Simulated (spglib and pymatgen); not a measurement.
# TmSnGe: one structure

```
CELL_PARAMETERS angstrom
      2.09553    -8.11285     0.00000
      2.09553     8.11285     0.00000
      0.00000     0.00000     4.02966
ATOMIC_POSITIONS crystal
  Tm 0.40538 0.59462 0.75000
  Tm 0.59462 0.40538 0.25000
  Sn 0.75618 0.24382 0.75000
  Sn 0.24382 0.75618 0.25000
  Ge 0.05214 0.94786 0.75000
  Ge 0.94786 0.05214 0.25000
```

Question: Compute the reciprocal basis b1, b2, b3 (a_i·b_j = 2π δ_ij).

Answer: rows in 1/Å:
```
 1.4992  -0.3872   0.0000
 1.4992   0.3872   0.0000
 0.0000   0.0000   1.5592
```

Zone volume 1.810 Å⁻³.

Question: How many irreducible k-points remain of a Γ-centred 8×8×8 mesh, with time reversal?

Answer: 105 of 512.

Coordinates from mp-1025129 of the Materials Project (computed, not measured). (spglib and pymatgen; tolerance 0.01 Å.)
